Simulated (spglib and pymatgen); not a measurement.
Space group I-4m2 (No. 119); a = 3.8193 Å, b = 3.8193 Å, c = 8.8870 Å, α = 90.00°, β = 90.00°, γ = 90.00°

| atom | site | symmetry | x | y | z |
|---|---|---|---|---|---|
| Li | 2d | -4m2 | 0.5000 | 0.0000 | 0.2500 |
| Mg | 2c | -4m2 | 0.0000 | 0.5000 | 0.2500 |
| B | 2b | -4m2 | 0.0000 | 0.0000 | 0.5000 |
| N | 4e | 2mm. | 0.0000 | 0.0000 | 0.3487 |

All B atoms are moved by 0.15 Å along [110], the rest is kept.

**Question.** Give the symmetry of the changed crystal and its independent sites.

**Answer.** Monoclinic, point group 2 (order 2, from 8), Pearson symbol mS10. Geometry alone; nothing is said of energy. Sites in one of the equivalent settings:

Space group C2 (No. 5); a = 5.4013 Å, b = 5.4013 Å, c = 5.1998 Å, α = 90.00°, β = 121.29°, γ = 90.00°

```csv
atom,site,symmetry,x,y,z
Li,2b,2,0.5000,0.2500,0.5000
Mg,2b,2,0.5000,0.7500,0.5000
B,2a,2,0.0000,0.4722,0.0000
N,4c,1,0.1513,0.5000,0.3025
```

Coordinates from mp-1222299 of the Materials Project (computed, not measured). By spglib and pymatgen, symprec 0.01 Å.
